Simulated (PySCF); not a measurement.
Gas-phase reaction: BBr3 + 3 BrCl → 3 Br2 + BCl3

Energies from PySCF (xtb for GFN2), thermal terms from the rigid-rotor harmonic-oscillator model, ideal gas at 1 bar. † marks an energy on the PBE0/def2-TZVP geometry and frequencies; other levels use their own. MP2 and CCSD(T) freeze the core. 6-31G* has spherical d functions here. All species are closed-shell singlets. Br: all electrons, no relativistic terms. MP2 isn't extrapolated to the basis-set limit; its ΔH°(298 K) is -179.7 kJ in def2-SVP and -138.8 kJ in def2-TZVPP. CCSD(T) isn't extrapolated to the basis-set limit; its ΔH°(298 K) is -178.7 kJ in def2-SVP and -141.1 kJ in def2-TZVPP. The harmonic model lacks anharmonicity and excited electronic states, which grow with temperature; levels with a mode under 35 cm⁻¹ are left out.

ΔH° and ΔS° at 298 K: CCSD(T)/def2-SVP† -179 kJ, -18 J/K; CCSD(T)/def2-TZVPP† -141 kJ, -18 J/K; GFN2-xTB -91 kJ, -16 J/K; HF/6-31G* -186 kJ, -19 J/K; M06-2X/def2-TZVP† -155 kJ, -18 J/K; MP2/def2-SVP† -180 kJ, -18 J/K.

Q: With the heat capacities included, give log10 K (1 bar) at 600, 1200, 1400, 1600, 1800 K from CCSD(T)/def2-SVP†, CCSD(T)/def2-TZVPP†, GFN2-xTB, HF/6-31G*, M06-2X/def2-TZVP†, MP2/def2-SVP†.

A: 
```json
[
 {"T (K)": "600", "CCSD(T)/def2-SVP†": "14.6", "CCSD(T)/def2-TZVPP†": "11.3", "GFN2-xTB": "7.1", "HF/6-31G*": "15.2", "M06-2X/def2-TZVP†": "12.5", "MP2/def2-SVP†": "14.7"},
 {"T (K)": "1200", "CCSD(T)/def2-SVP†": "6.8", "CCSD(T)/def2-TZVPP†": "5.1", "GFN2-xTB": "3.1", "HF/6-31G*": "7.1", "M06-2X/def2-TZVP†": "5.7", "MP2/def2-SVP†": "6.8"},
 {"T (K)": "1400", "CCSD(T)/def2-SVP†": "5.6", "CCSD(T)/def2-TZVPP†": "4.2", "GFN2-xTB": "2.6", "HF/6-31G*": "5.9", "M06-2X/def2-TZVP†": "4.8", "MP2/def2-SVP†": "5.7"},
 {"T (K)": "1600", "CCSD(T)/def2-SVP†": "4.8", "CCSD(T)/def2-TZVPP†": "3.6", "GFN2-xTB": "2.2", "HF/6-31G*": "5.0", "M06-2X/def2-TZVP†": "4.0", "MP2/def2-SVP†": "4.8"},
 {"T (K)": "1800", "CCSD(T)/def2-SVP†": "4.2", "CCSD(T)/def2-TZVPP†": "3.1", "GFN2-xTB": "1.8", "HF/6-31G*": "4.3", "M06-2X/def2-TZVP†": "3.5", "MP2/def2-SVP†": "4.2"}
]
```
